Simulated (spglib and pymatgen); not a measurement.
Space group Pnma (No. 62); a = 6.1982 Å, b = 4.3376 Å, c = 8.4997 Å, α = β = γ = 90.00°

```csv
atom,site,symmetry,x,y,z
Mg,4c,.m.,0.4588,0.2500,0.1944
Mg,4c,.m.,0.1656,0.7500,0.0600
Au,4c,.m.,0.2316,0.7500,0.3779
```

### Question
Generate every atomic position in the conventional cell.

### Answer
12 atoms, in fractional coordinates:

| atom | x | y | z |
|---|---|---|---|
| Mg | 0.0412 | 0.7500 | 0.6944 |
| Mg | 0.4588 | 0.2500 | 0.1944 |
| Mg | 0.5412 | 0.7500 | 0.8056 |
| Mg | 0.9588 | 0.2500 | 0.3056 |
| Mg | 0.1656 | 0.7500 | 0.0600 |
| Mg | 0.3344 | 0.2500 | 0.5600 |
| Mg | 0.6656 | 0.7500 | 0.4400 |
| Mg | 0.8344 | 0.2500 | 0.9400 |
| Au | 0.2316 | 0.7500 | 0.3779 |
| Au | 0.2684 | 0.2500 | 0.8779 |
| Au | 0.7316 | 0.7500 | 0.1221 |
| Au | 0.7684 | 0.2500 | 0.6221 |

Coordinates from mp-11250 of the Materials Project (computed, not measured). By spglib and pymatgen, symprec 0.01 Å.
